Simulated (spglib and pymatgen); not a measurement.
Simulated powder pattern, Co Kα, λ = 1.79026 Å (kinematic, ideal powder, no thermal factors, no anomalous dispersion; the 14 strongest lines at most, above 1 %, up to 2θ = 90°):

```
2θ (°)  I/Imax (%)
------  ----------
37.63           38
43.73          100
63.56           58
76.28           16
80.34           18
```

**Question.** Pick the candidate that matches the pattern.
A) CaC2, I4/mmm (No. 139), a = b = 3.8686 Å, c = 6.4042 Å, α = β = γ = 90.00°
B) CaO, Fm-3m (No. 225), a = b = c = 4.8071 Å, α = β = γ = 90.00°
C) Ca2Si, Fm-3m (No. 225), a = b = c = 7.1705 Å, α = β = γ = 90.00°
D) WO3, Pm-3m (No. 221), a = b = c = 3.8062 Å, α = β = γ = 90.00°

**Answer.** B, CaO, Fm-3m (No. 225), a = b = c = 4.8071 Å, α = β = γ = 90.00°

Other candidates: CaC2, DFT-relaxed, Materials Project mp-2482; Ca2Si, DFT-relaxed, Materials Project mp-1009733; WO3, DFT-relaxed, Materials Project mp-19390.

Coordinates from mp-2605 of the Materials Project (computed, not measured). (spglib and pymatgen; tolerance 0.01 Å.)
